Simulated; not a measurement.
Subject: the energy of one form of Hf over another. The value is E(A) − E(B), in meV per atom.

A: Hf (fcc, Fm-3m), 1 atom in the cell; this is a cell from a database of computed structures that this text hasn't matched to a measured one, k-point mesh 24×24×24 on the run's own vectors.
```yaml
crystal:
  lattice:
    - [0.00000, 2.24375, 2.24375]
    - [2.24375, 0.00000, 2.24375]
    - [2.24375, 2.24375, 0.00000]
  atoms:
    - { symbol: Hf, position: [0.00000, 0.00000, 0.00000] }
```

B: Hf (hcp, P6₃/mmc), 2 atoms in the cell, k-point mesh 24×24×12 on the run's own vectors.
```yaml
crystal:
  lattice:
    - [3.20450, 0.00000, 0.00000]
    - [-1.60225, 2.77518, 0.00000]
    - [0.00000, 0.00000, 5.07234]
  atoms:
    - { symbol: Hf, position: [0.33333, 0.66667, 0.25000] }
    - { symbol: Hf, position: [0.66667, 0.33333, 0.75000] }
```

Computed with an electronic-structure code (plane waves, PAW), the program's default PAW set, cutoff 420 eV. The structures are at rest with PBE. Neutral cells; Fermi-Dirac smearing of at most 0.10 eV in the solids, energies taken to zero width. A dispersion term (D3(BJ), or D4 for r2SCAN) was computed beside these levels and is taken off wherever the name lacks it. No zero-point or thermal terms. The runs are scalar-relativistic, without spin-orbit coupling. No phonons were computed, so the higher form may be unstable once its symmetry is let go.

Problem. Estimate the value that PBE returns for this input.

Solution. 71 meV/atom for A less B, so Hf (hcp, P6₃/mmc) (B) lies lower.

The program is a first-principles code.
